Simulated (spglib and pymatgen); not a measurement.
Space group Pnma (No. 62); a = 6.7343 Å, b = 12.9082 Å, c = 6.9319 Å, α = β = γ = 90.00°

```
atom  site  symmetry       x       y       z
----  ----  --------  ------  ------  ------
Sc      8d         1  0.0103  0.5923  0.1736
Ge      8d         1  0.3219  0.0446  0.0395
Ge      4c       .m.  0.4645  0.2500  0.3778
Ge      4c       .m.  0.1895  0.2500  0.6479
Mo      8d         1  0.1636  0.1255  0.3386
Mo      4c       .m.  0.3314  0.2500  0.0000
```

Primitive lattice vectors (Å):
```
 6.7343   0.0000   0.0000
 0.0000  12.9082   0.0000
 0.0000   0.0000   6.9319
```

Question: Give the reciprocal lattice vectors (with 2π) and the volume of the Brillouin zone.

Answer: rows in 1/Å:
```
0.9330  0.0000  0.0000
0.0000  0.4868  0.0000
0.0000  0.0000  0.9064
```

Zone volume 0.4116 Å⁻³.

Question: How many irreducible k-points remain of a Γ-centred 7×4×7 mesh, with time reversal?

Answer: 48 of 196.

The structure is the DFT-relaxed one (GGA, GGA+U or r2SCAN) of Materials Project entry mp-1199518. Analysis: spglib and pymatgen, 0.01 Å.
